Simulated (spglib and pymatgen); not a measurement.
The cell below is in an arbitrary setting: basis, origin, orientation and order of atoms are not standard.

```cif
data_Al6Ta2
_chemical_formula_sum 'Al6 Ta2'
_space_group_name_H-M_alt 'P 1'
_space_group_IT_number 1
_cell_length_a 7.40448
_cell_length_b 5.04223
_cell_length_c 9.32712
_cell_angle_alpha 127.757
_cell_angle_beta 65.357
_cell_angle_gamma 151.384
loop_
_space_group_symop_operation_xyz
  'x, y, z'
loop_
_atom_site_label
_atom_site_type_symbol
_atom_site_fract_x
_atom_site_fract_y
_atom_site_fract_z
_atom_site_occupancy
Al1 Al 0.35148 0.22631 0.90969 1
Al2 Al 0.22648 0.85131 0.53469 1
Al3 Al 0.60148 0.97631 0.65969 1
Al4 Al 0.10148 0.47631 0.15969 1
Al5 Al 0.85148 0.72631 0.40969 1
Al6 Al 0.72648 0.35131 0.03469 1
Ta1 Ta 0.97648 0.10131 0.78469 1
Ta2 Ta 0.47648 0.60131 0.28469 1
```

Reduce this cell to its standard setting and name the space group.

Tetragonal, point group 4/mmm, Pearson symbol tI8; the primitive cell holds 4 atoms. Sites, in one of the equivalent choices of origin:

Space group I4/mmm (No. 139); a = b = 3.834 Å, c = 8.503 Å, α = β = γ = 90.00°

```
atom  site  symmetry       x       y       z
----  ----  --------  ------  ------  ------
Ta      2a     4/mmm  0.0000  0.0000  0.0000
Al      2b     4/mmm  0.0000  0.0000  0.5000
Al      4d      -4m2  0.0000  0.5000  0.2500
```

The structure is the DFT-relaxed one (GGA, GGA+U or r2SCAN) of Materials Project entry mp-869. Worked out with spglib and pymatgen to 0.01 Å.
